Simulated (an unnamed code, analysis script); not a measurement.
# LaCrAsO: bilinear and biquadratic exchange by hand

Does a Heisenberg term describe LaCrAsO? Work out the constants by hand from 90° and 180°, and test them at other angles.

Method: LDA, PAW set soft_1 (files made for PBE), in the unnamed code.

### Step 1. Set-up

It takes space group P4/nmm (No. 129, tetragonal). Conventional cell: a = 4.041 Å, b = 4.041 Å, c = 8.986 Å, α = 90.00°, β = 90.00°, γ = 90.00°. La has 4 O at 2.36 Å nearest. Nearest to Cr lie 4 As at 2.49 Å. Nearest to As lie 4 Cr at 2.49 Å. Nearest to O lie 4 La at 2.36 Å. Farther neighbours and most contacts between anions are not listed.

The cell of this run holds 8 atoms, 2 of them with a starting moment; values «a cell» refer to the cell of the run in question.

### Step 2. One of the runs

The input, input.yaml:

```yaml
crystal:
  lattice:
    - [4.0412, 0.0, 0.0]
    - [0.0, 4.0412, 0.0]
    - [0.0, 0.0, 8.9863]
  atoms:
    - { symbol: La, position: [0.5, 0.0, 0.1365] }
    - { symbol: La, position: [0.0, 0.5, 0.8635] }
    - { symbol: Cr, position: [0.0, 0.0, 0.5], spin: 2.18, spin_axis: [0.0, 0.0, 1.0] }
    - { symbol: Cr, position: [0.5, 0.5, 0.5], spin: 2.18, spin_axis: [0.0, 0.0, -1.0] }
    - { symbol: As, position: [0.5, 0.0, 0.6625] }
    - { symbol: As, position: [0.0, 0.5, 0.3375] }
    - { symbol: O, position: [0.0, 0.0, 0.0] }
    - { symbol: O, position: [0.5, 0.5, 0.0] }
kpoints:
  mp_grid: { grid: [7, 7, 4] }
hamiltonian:
  xc: lda
  pseudopotentials: { kind: paw, paw: { folder: soft_1 }, xc_functional: pbe }
scf:
  occupations: { method: fermi_dirac, width: 0.05 }
  max_iter: 120
  convergence: { dr2_threshold: 1.0e-08 }
  lower_state_search: "off"
basis:
  ecutwfc: 420.0
magnetization:
  noncollinear: true
magnetic_configurations:
  lock: { kind: ray, floor_fraction: 0.25 }
  seed: rotate
  angular_fan:
    site: 3
    rotation_axis: [0, 1, 0]
    angles_deg: [0, 30, 60, 90, 135, 180]
```

Command:

```console
> dft run input.yaml --threads 4 --pin off --max-ram 8192MiB --backend cpu --events-out ev --progress --plain --runs-dir out
```

Numbers of over 12 decimals in the logs are rounded to 6 here.

Output:

```text
Engine: dft, aarch64-unknown-linux-gnu
Pseudopotentials: kind: paw
Pseudopotential: La, paw, valence charge 11, recommended cutoff 420 eV (normal), soft_1/La.paw
Pseudopotential: Cr, paw, valence charge 14, recommended cutoff 420 eV (normal), soft_1/Cr.paw
Pseudopotential: As, paw, valence charge 15, recommended cutoff 420 eV (normal), soft_1/As.paw
[...]
fan3.30                  converged     -29465.5558312                   +11.585     6.63e-3       1.33e-2      0    0     1
  fan3.90                  converged     -29465.4834375                   +83.851     4.52e-4       5.88e-2      1    0     1
  fan3.135                 converged     -29465.3966179                  +170.581     4.41e-4       4.16e-2      1    0     1
  fan3.180                 converged     -29465.3651688                  +202.070    2.23e-16      4.46e-16      0    0     8
[key lines of the parts left out:]
SCF converged after 20 iterations
Magnetization: |M| = 0.0000 μB,  M = (+0.0000, -0.0000, +0.0000) μB
Free energy (F): -29465.567239 eV
Fermi energy:    11.723461 eV
```

The job ended after 44 min (4 threads of Arm Neoverse V2, shared host; peak memory 4.5 GiB).

### Step 3. The energies

The batch turns atom 3 of the input (counted from 0, Cr) about y, from the antiferromagnetic reference. Energies are those of the cell, corrected to the locked directions.

| angle θ (°) | E (meV) | turned moment (μB) |
| --- | --- | --- |
| 0 | 0.00 | 2.171 |
| 30 | 11.58 | 2.194 |
| 60 | ? | 2.209 |
| 90 | 83.85 | 2.135 |
| 135 | 170.58 | 1.915 |
| 180 | 202.07 | 1.821 |

Wanted: E at 60°.

### Step 4. Two constants

A bilinear term goes as cos θ and a biquadratic one as cos²θ, so E(θ) = A (1 − cos θ) + B sin²θ. At 180° the sine vanishes: A = E(180°)/2 = 202.07/2 = 101.035 meV. At 90°, E = A + B, so B = 83.85 − (101.035) = -17.185 meV.

| θ (°) | from A and B (meV) | computed (meV) |
| --- | --- | --- |
| 30 | 9.24 | 11.58 |
| 135 | 163.89 | 170.58 |

At 60°: 101.035 × 0.5000 + (-17.185) × 0.7500 = 37.63 meV.

### Step 5. Outcome

```yaml
a: 101 meV
b: -17.2 meV
predicted_at_60: 37.6 meV
computed_at_60: 31.8 meV
```

**Reading.** The two constants predict 37.63 meV, and the batch gave 31.76 meV, so the form fails there. The form misses at 30°, so two constants do not describe this curve well. |B| is 17 % of |A|, so a Heisenberg term alone is not enough. A > 0: the reference is the lower of the two collinear ends. With two magnetic atoms a cell and E = −Σ J e·e over ordered pairs, A = 2 s J_sum with s = -1 for the reference, so the couplings of one atom to all images of the other sum to -50.5 meV. Couplings of the turned atom to its own images don't enter, and spin–orbit coupling is switched off. The reference is the best of 2 collinear starts, and the real order can be another. The moment changes along the turn, so A and B also hold that change. The mesh is coarse for a state with partly filled levels, so small values and close rankings are not settled. Energies are free energies at a smearing of 0.05 eV, and with partly filled levels differences shift, at times strongly, as the smearing goes to zero. In doubt: the program's search for lower states was switched off, so a lower magnetic state than those reached may exist.

[Logs and program files are shortened in this print: banners, set-up blocks, solver, clock and traceback lines can be left out without a mark of their own.]

[Logs are printed without paths, hosts, clocks, repeated set-up lines and the standing remarks that a program may print on its own settings, such as how far it seeks lower states.]

[Hosts, paths, dates, database ids (printed as entryN), source tags and the programs' standing remarks are cut or masked in the printed files.]
